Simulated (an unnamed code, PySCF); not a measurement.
PySCF was given this input:
```python
from pyscf import gto, scf, dft

mol = gto.Mole()
mol.atom = '''
    Al    1.57850000   -0.20280000    1.16740000
    H     1.39640000   -1.76200000    1.32480000
    H     2.86620000    0.32180000    0.42530000
    H     1.03260000    0.74770000    2.29540000
    C    -1.73070000   -0.32700000    1.15260000
    C    -1.06070000   -0.66070000   -0.17030000
    N     0.20480000    0.04960000   -0.36000000
    C     0.86280000   -0.46590000   -1.55240000
    C     0.01500000    1.48460000   -0.48350000
    H    -0.98470000   -0.36950000    1.94500000
    H    -2.18480000    0.65990000    1.14230000
    H    -2.50850000   -1.05580000    1.36190000
    H    -0.82350000   -1.72740000   -0.17610000
    H    -1.73820000   -0.45080000   -1.01180000
    H     1.09890000   -1.51950000   -1.39950000
    H     1.79860000    0.06960000   -1.70690000
    H     0.23070000   -0.35880000   -2.44120000
    H    -0.61670000    1.74010000   -1.34250000
    H    -0.43060000    1.87400000    0.42950000
    H     0.99400000    1.95290000   -0.59990000
'''
mol.basis = 'sto-3g'
mol.charge = -1
mol.spin = 1
mol.verbose = 4
mol.build()

mf = dft.UKS(mol)
mf.xc = 'blyp'
mf.grids.atom_grid = (99, 590)
mf.grids.prune = None
mf.kernel()
```

Q: Convert this to an input for the unnamed code.

A: One answer among several that fit: 
Input for the unnamed code:
```yaml
crystal:
  periodic: [false, false, false]
  atoms:
    - {symbol: Al, position_ang: [1.57850000, -0.20280000, 1.16740000]}
    - {symbol: H, position_ang: [1.39640000, -1.76200000, 1.32480000]}
    - {symbol: H, position_ang: [2.86620000, 0.32180000, 0.42530000]}
    - {symbol: H, position_ang: [1.03260000, 0.74770000, 2.29540000]}
    - {symbol: C, position_ang: [-1.73070000, -0.32700000, 1.15260000]}
    - {symbol: C, position_ang: [-1.06070000, -0.66070000, -0.17030000]}
    - {symbol: N, position_ang: [0.20480000, 0.04960000, -0.36000000]}
    - {symbol: C, position_ang: [0.86280000, -0.46590000, -1.55240000]}
    - {symbol: C, position_ang: [0.01500000, 1.48460000, -0.48350000]}
    - {symbol: H, position_ang: [-0.98470000, -0.36950000, 1.94500000]}
    - {symbol: H, position_ang: [-2.18480000, 0.65990000, 1.14230000]}
    - {symbol: H, position_ang: [-2.50850000, -1.05580000, 1.36190000]}
    - {symbol: H, position_ang: [-0.82350000, -1.72740000, -0.17610000]}
    - {symbol: H, position_ang: [-1.73820000, -0.45080000, -1.01180000]}
    - {symbol: H, position_ang: [1.09890000, -1.51950000, -1.39950000]}
    - {symbol: H, position_ang: [1.79860000, 0.06960000, -1.70690000]}
    - {symbol: H, position_ang: [0.23070000, -0.35880000, -2.44120000]}
    - {symbol: H, position_ang: [-0.61670000, 1.74010000, -1.34250000]}
    - {symbol: H, position_ang: [-0.43060000, 1.87400000, 0.42950000]}
    - {symbol: H, position_ang: [0.99400000, 1.95290000, -0.59990000]}
basis:
  gaussian:
    orbitals: STO-3G
hamiltonian:
  xc: blyp
total_charge: -1
magnetization: {spin_polarized: true, initial_magnetization: 1}
accuracy: high
```

Both were run: PySCF gave -451.932907 Eh and the unnamed code -451.932909 Eh, 0.002 mEh apart.
